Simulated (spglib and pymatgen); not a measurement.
```
CELL_PARAMETERS angstrom
      7.87187     0.00000     0.00000
      0.00000     3.75421     0.00000
     -2.84671     0.00000     8.08627
ATOMIC_POSITIONS crystal
  Pr 0.09277 0.50000 0.21974
  Pr 0.90723 0.50000 0.78026
  Pr 0.60762 0.50000 0.31600
  Pr 0.39238 0.50000 0.68400
  Mg 0.29874 0.00000 0.00211
  Mg 0.70126 0.00000 0.99789
  Mg 0.00000 0.00000 0.50000
  Co 0.35454 0.00000 0.40151
  Co 0.64546 0.00000 0.59849
```

### Question
Compute the reciprocal basis b1, b2, b3 (a_i·b_j = 2π δ_ij).

### Answer
rows in 1/Å:
```
0.7982  0.0000  0.2810
0.0000  1.6736  0.0000
0.0000  0.0000  0.7770
```

Zone volume 1.038 Å⁻³.

### Question
Reduce the Γ-centred 4×6×4 Monkhorst–Pack mesh by symmetry and time reversal: how many points are left?

### Answer
40 of 96.

Coordinates from mp-1207236 of the Materials Project (computed, not measured). (spglib and pymatgen; tolerance 0.01 Å.)
